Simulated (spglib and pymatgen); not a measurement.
Y$_{2}$Ge$_{2}$Ru: one structure

```cif
data_Ge8Ru4Y8
_chemical_formula_sum 'Y8 Ge8 Ru4'
_space_group_name_H-M_alt 'C2/m'
_space_group_IT_number 12
_space_group_name_Hall '-C 2y'
_cell_length_a 10.76705
_cell_length_b 4.28448
_cell_length_c 10.18106
_cell_angle_alpha 90.000
_cell_angle_beta 118.395
_cell_angle_gamma 90.000
loop_
_atom_site_label
_atom_site_type_symbol
_atom_site_symmetry_multiplicity
_atom_site_Wyckoff_symbol
_atom_site_fract_x
_atom_site_fract_y
_atom_site_fract_z
_atom_site_occupancy
Y1 Y 4 i 0.18396 0.00000 0.11136 1
Y2 Y 4 i 0.99998 0.00000 0.32762 1
Ge1 Ge 4 i 0.35327 0.00000 0.43508 1
Ge2 Ge 4 i 0.48897 0.00000 0.12444 1
Ru1 Ru 4 i 0.27086 0.00000 0.62782 1
```

**Question.** List the strongest reflections for neutron radiation (λ = 1.5401 Å).

**Answer.** Simulated powder pattern, neutron, λ = 1.5401 Å (kinematic, ideal powder, no thermal factors, coherent scattering alone; the 30 strongest lines at most, above 1 %, up to 2θ = 90°):

| 2θ (°) | d (Å) | I/Imax (%) | hkl |
|---|---|---|---|
| 9.86 | 8.956 | 16 | (001) |
| 32.70 | 2.736 | 58 | (-3 1 1) |
| 33.17 | 2.698 | 17 | (-3 1 2) |
| 33.23 | 2.693 | 48 | (112) |
| 33.31 | 2.687 | 29 | (-4 0 2) |
| 33.41 | 2.679 | 18 | (202) |
| 34.00 | 2.634 | 69 | (-1 1 3) |
| 36.58 | 2.454 | 72 | (-3 1 3) |
| 40.12 | 2.245 | 31 | (-4 0 4) |
| 40.23 | 2.239 | 39 | (004) |
| 40.38 | 2.231 | 100 | (311) |
| 42.13 | 2.142 | 82 | (020) |
| 44.73 | 2.024 | 21 | (-2 0 5) |
| 54.74 | 1.675 | 25 | (-4 2 2) |
| 54.80 | 1.673 | 15 | (222) |
| 58.39 | 1.579 | 16 | (600) |
| 59.59 | 1.550 | 32 | (-4 2 4) |
| 59.67 | 1.548 | 41 | (024) |
| 63.13 | 1.471 | 25 | (-2 2 5) |
| 64.29 | 1.447 | 63 | (-7 1 3) |
| 71.05 | 1.325 | 16 | (-3 3 1) |
| 71.81 | 1.313 | 20 | (-1 3 3) |
| 71.93 | 1.311 | 36 | (116) |
| 73.37 | 1.289 | 23 | (-3 3 3) |
| 74.19 | 1.277 | 16 | (513) |
| 74.59 | 1.271 | 22 | (620) |
| 75.82 | 1.253 | 38 | (331) |
| 77.60 | 1.229 | 44 | (-7 1 7) |
| 79.09 | 1.209 | 23 | (-3 1 8) |
| 89.47 | 1.094 | 16 | (-4 2 8) |

Coordinates from mp-1207905 of the Materials Project (computed, not measured). By spglib and pymatgen, symprec 0.01 Å.
